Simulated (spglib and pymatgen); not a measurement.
K2HgCl4: one structure

```cif
data_Cl16Hg4K8
_chemical_formula_sum 'K8 Hg4 Cl16'
_space_group_name_H-M_alt 'Pbam'
_space_group_IT_number 55
_space_group_name_Hall '-P 2 2ab'
_cell_length_a 7.76311
_cell_length_b 11.84820
_cell_length_c 8.90057
_cell_angle_alpha 90.000
_cell_angle_beta 90.000
_cell_angle_gamma 90.000
loop_
_space_group_symop_operation_xyz
  'x, y, z'
  '-x, -y, -z'
  '-x, -y, z'
  'x, y, -z'
  'x+1/2, -y+1/2, -z'
  '-x+1/2, y+1/2, z'
  '-x+1/2, y+1/2, -z'
  'x+1/2, -y+1/2, z'
loop_
_atom_site_label
_atom_site_type_symbol
_atom_site_symmetry_multiplicity
_atom_site_Wyckoff_symbol
_atom_site_fract_x
_atom_site_fract_y
_atom_site_fract_z
_atom_site_occupancy
K1 K 4 g 0.40768 0.17896 0.00000 1
K2 K 4 h 0.40682 0.18190 0.50000 1
Hg1 Hg 4 e 0.00000 0.00000 0.25007 1
Cl1 Cl 4 g 0.27252 0.44024 0.00000 1
Cl2 Cl 4 h 0.27061 0.44203 0.50000 1
Cl3 Cl 8 i 0.11984 0.19269 0.24955 1
```

Q: With the formal charges K +1, Hg +2, Cl -1, give the electrostatic site potentials and the Ewald energy per formula unit.

A: Ewald energy -41.35 eV per K2HgCl4 (-3990 kJ/mol). Potentials: K (4g) -8.40 V, K (4h) -8.38 V, Hg (4e) -15.57 V, Cl (4g) 8.49 V, Cl (4h) 8.50 V, Cl (8i) 8.90 V (zero of potential: the cell average). This is the point-charge term alone, without repulsion, polarisation or covalency.

Coordinates from mp-725973 of the Materials Project (computed, not measured). (spglib and pymatgen; tolerance 0.01 Å.)
